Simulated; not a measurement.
System: AlF, charge 1, multiplicity 2. 
Geometry from a B3LYP-D3(BJ)/def2-TZVP optimisation:
```
Al
F 1 1.6083
```
Charge +1, spin multiplicity 2.

Parts of the frozen-core correlation energy in cc-pV(D+d)Z (hartree). Frozen orbitals: 6; correlated occupied orbitals by spin: 5 and 4; virtual: 26 and 27. Open shells are spin-unrestricted. Spin-orbit coupling is left out. No relativistic terms.

| term | value |
|---|---|
| reference (HF) | -341.10953 |
| MP2 opposite-spin | -0.15506 |
| MP2 same-spin | -0.05955 |
| CCSD correlation | -0.21597 |
| (T) | -0.00426 |
| CCSDT minus CCSD(T) | -0.00036 |
| CCSDT(Q) minus CCSD(T) | -0.00091 |
| T1 diagnostic | 0.022 |
| largest doubles amplitude | 0.036 |
| <S^2> of the reference | 0.751 |
